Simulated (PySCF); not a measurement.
1,1-difluoropropane (C3H6F2), SMILES CCC(F)F. Atoms are numbered in the order given.

```xyz
11

C     -1.7075    -0.4822     0.0000
C     -0.8131     0.7560     0.0000
C      0.6621     0.4193     0.0000
F      0.9811    -0.3246    -1.0983
F      0.9811    -0.3246     1.0983
H     -1.5159    -1.1005     0.8895
H     -2.7700    -0.1976     0.0000
H     -1.5159    -1.1005    -0.8895
H     -1.0086     1.3841    -0.8851
H     -1.0086     1.3841     0.8851
H      1.3104     1.3142     0.0000
```

Geometry: B3LYP-D3(BJ)/def2-SVP. Other conformers were not sampled.

Calculation: TDA-LC-ωPBE/def2-SVPD (PySCF).

Vertical excitations. Isolated molecule, no solvent. State labels are in the subgroup Cs.

| state | symmetry | energy (eV) | λ (nm) | f | main pairs |
|---|---|---|---|---|---|
| S1 | A' | 9.74 | 127 | 0.044 | HOMO→LUMO 81 % |
| S2 | A" | 10.25 | 121 | 0.000 | HOMO−1→LUMO 82 % |
| S3 | A' | 10.51 | 118 | 0.017 | HOMO→LUMO+1 39 %, HOMO−2→LUMO 37 % |
| S4 | A" | 10.59 | 117 | 0.000 | HOMO→LUMO+3 47 %, HOMO→LUMO+4 23 % |
| S5 | A' | 10.82 | 115 | 0.024 | HOMO→LUMO+1 37 %, HOMO−2→LUMO 29 %, HOMO→LUMO+2 15 % |
| S6 | A" | 10.99 | 113 | 0.136 | HOMO−1→LUMO+1 67 %, HOMO−1→LUMO+2 13 % |
| S7 | A' | 11.04 | 112 | 0.000 | HOMO→LUMO+2 51 %, HOMO−2→LUMO 16 %, HOMO−4→LUMO 12 % |
| S8 | A' | 11.32 | 110 | 0.129 | HOMO−2→LUMO+1 60 % |
| S9 | A" | 11.46 | 108 | 0.030 | HOMO→LUMO+4 46 %, HOMO→LUMO+3 29 % |
| S10 | A" | 11.56 | 107 | 0.024 | HOMO−3→LUMO 42 %, HOMO−1→LUMO+2 14 %, HOMO−3→LUMO+2 10 % |
| T1 | A' | 9.29 | 133 | 0 | HOMO→LUMO 68 % |
| T2 | A" | 9.83 | 126 | 0 | HOMO−1→LUMO 71 % |
| T3 | A' | 9.98 | 124 | 0 | HOMO−2→LUMO 37 %, HOMO→LUMO+1 27 %, HOMO→LUMO 6 % |
| T4 | A" | 10.04 | 124 | 0 | HOMO→LUMO+3 31 %, HOMO→LUMO+4 29 %, HOMO→LUMO+12 8 %, HOMO→LUMO+9 7 % |
Triplets are in the Tamm–Dancoff approximation.
